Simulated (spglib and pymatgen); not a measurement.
Space group Cmcm (No. 63); a = 3.9456 Å, b = 14.0524 Å, c = 16.7025 Å, α = 90.00°, β = 90.00°, γ = 90.00°

```json
[
 {"atom": "Cs", "site": "4c", "symmetry": "m2m", "x": "0.0000", "y": "0.0638", "z": "0.7500"},
 {"atom": "Er", "site": "8f", "symmetry": "m..", "x": "0.0000", "y": "0.1921", "z": "0.0918"},
 {"atom": "Cu", "site": "8f", "symmetry": "m..", "x": "0.0000", "y": "0.4157", "z": "0.0361"},
 {"atom": "Cu", "site": "4c", "symmetry": "m2m", "x": "0.0000", "y": "0.6561", "z": "0.2500"},
 {"atom": "S", "site": "8f", "symmetry": "m..", "x": "0.0000", "y": "0.1702", "z": "0.5682"},
 {"atom": "S", "site": "8f", "symmetry": "m..", "x": "0.0000", "y": "0.5628", "z": "0.1085"},
 {"atom": "S", "site": "4c", "symmetry": "m2m", "x": "0.0000", "y": "0.2316", "z": "0.2500"}
]
```

What layers does a cut along (100) meet, and what is the surface unit cell?

Surface mesh 14.052 Å × 16.702 Å, angle 90.0°, area 234.71 Å². The stacking repeats (up to a lateral shift) every 1.973 Å. Layers (atoms within 0.1 Å grouped), per mesh:

| layer | height (Å) | atoms | gap to next (Å) |
|---|---|---|---|
| 1 | 0.00 | Cs2 Cu6 Er4 S10 | 1.97 |

Coordinates from mp-18540 of the Materials Project (computed, not measured). Worked out with spglib and pymatgen to 0.01 Å.
